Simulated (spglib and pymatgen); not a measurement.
This cell was written in a non-standard basis with a shifted origin.

```
ScCo3B2
1.0
    1.06129    -4.15324    -2.30881
    1.19707     4.75715    -2.87334
    1.70943     5.05553     1.95935
B Co Sc
2 3 1
Direct
  0.00715   0.42479   0.45346
  0.67381   0.09146   0.78680
  0.34048   0.25813   0.12013
  0.34048   0.75813   0.62013
  0.84048   0.25813   0.12013
  0.34048   0.75813   0.12013
```

Task: What is the symmetry of this crystal? Give space group, standard cell and sites.

Result: Hexagonal, point group 6/mmm, Pearson symbol hP6; the primitive cell holds 6 atoms. Sites, in one of the equivalent choices of origin:

Space group P6/mmm (No. 191); a = b = 4.869 Å, c = 2.935 Å, α = β = 90.00°, γ = 120.00°

```csv
atom,site,symmetry,x,y,z
Sc,1a,6/mmm,0.0000,0.0000,0.0000
Co,3g,mmm,0.5000,0.5000,0.5000
B,2c,-6m2,0.3333,0.6667,0.0000
```

Structure: Materials Project mp-4938, relaxed with DFT. By spglib and pymatgen, symprec 0.01 Å.
